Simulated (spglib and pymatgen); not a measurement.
Total pair distribution g(r) of the ideal crystal, all pairs weighted alike, broadened by a Gaussian of σ = 0.08 Å:

```
r (Å) | g(r)
      2.3 |  0.00
      2.4 |  0.03
      2.5 | #### 0.52
      2.6 | ################ 2.23
      2.7 | ############## 2.02
      2.8 | ### 0.41
      2.9 | ### 0.49
      3.0 | ############## 1.94
      3.1 | #################### 2.89
      3.2 | ############################## 4.25
      3.3 | ########################## 3.68
      3.4 | ####### 1.00
      3.5 |  0.07
      3.6 |  0.00
      3.7 |  0.00
      3.8 |  0.04
      3.9 | ### 0.47
      4.0 | ########## 1.35
      4.1 | ####### 0.94
      4.2 | ######## 1.19
      4.3 | ################# 2.40
      4.4 | ######## 1.18
      4.5 | # 0.13
      4.6 |  0.00
      4.7 |  0.00
      4.8 | # 0.09
      4.9 | #### 0.60
      5.0 | ########## 1.48
      5.1 | ######## 1.19
      5.2 | ## 0.34
      5.3 | ######## 1.13
      5.4 | ################# 2.46
      5.5 | ######## 1.17
      5.6 | ## 0.21
      5.7 | ###### 0.90
      5.8 | ################## 2.54
      5.9 | ################# 2.47
      6.0 | ######### 1.30
```

Pick the candidate that matches the pair distribution.
A. TbSb2Pd, P4/nmm, origin choice 1 (No. 129), a = b = 4.4949 Å, c = 9.4830 Å, α = β = γ = 90.00°
B. TbCuSb2, P4/nmm, origin choice 1 (No. 129), a = b = 4.2984 Å, c = 9.8828 Å, α = β = γ = 90.00°
C. TbZrSb, I4/mmm (No. 139), a = b = 4.2802 Å, c = 16.6702 Å, α = β = γ = 90.00°
D. TbCuSn, P6₃/mmc (No. 194), a = b = 4.5445 Å, c = 7.5244 Å, α = β = 90.00°, γ = 120.00°

B, TbCuSb2, P4/nmm, origin choice 1 (No. 129), a = b = 4.2984 Å, c = 9.8828 Å, α = β = γ = 90.00°

Other candidates: TbCuSn, DFT-relaxed, Materials Project mp-1019275; TbZrSb, DFT-relaxed, Materials Project mp-4075; TbSb2Pd, DFT-relaxed, Materials Project mp-1095192.

Coordinates from mp-22485 of the Materials Project (computed, not measured). Worked out with spglib and pymatgen to 0.01 Å.
